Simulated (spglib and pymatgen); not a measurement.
Given:

```cif
data_La2NiO6Zn
_chemical_formula_sum 'La2 Zn1 Ni1 O6'
_space_group_name_H-M_alt 'P 1'
_space_group_IT_number 1
_cell_length_a 5.42640
_cell_length_b 5.42640
_cell_length_c 5.42640
_cell_angle_alpha 61.398
_cell_angle_beta 61.398
_cell_angle_gamma 61.398
loop_
_space_group_symop_operation_xyz
  'x, y, z'
loop_
_atom_site_label
_atom_site_type_symbol
_atom_site_fract_x
_atom_site_fract_y
_atom_site_fract_z
_atom_site_occupancy
La1 La 0.75111 0.75111 0.75111 1
La2 La 0.24889 0.24889 0.24889 1
Zn1 Zn 0.50000 0.50000 0.50000 1
Ni1 Ni 0.00000 0.00000 0.00000 1
O1 O 0.76482 0.30570 0.17296 1
O2 O 0.23518 0.69430 0.82704 1
O3 O 0.17296 0.76482 0.30570 1
O4 O 0.82704 0.23518 0.69430 1
O5 O 0.30570 0.17296 0.76482 1
O6 O 0.69430 0.82704 0.23518 1
```

Task: Find the space group, the conventional cell and the occupied Wyckoff positions.

Result: Trigonal, point group -3, Pearson symbol hR10; the primitive cell holds 10 atoms. Sites, in one of the equivalent choices of origin:

Space group R-3, hexagonal axes (No. 148); a = 5.5406 Å, b = 5.5406 Å, c = 13.1498 Å, α = 90.00°, β = 90.00°, γ = 120.00°

```csv
atom,site,symmetry,x,y,z
La,6c,3.,0.0000,0.0000,0.2489
Zn,3b,-3.,0.0000,0.0000,0.5000
Ni,3a,-3.,0.0000,0.0000,0.0000
O,18f,1,0.2245,0.3163,0.0812
```

Coordinates from mp-1385224 of the Materials Project (computed, not measured). Worked out with spglib and pymatgen to 0.01 Å.
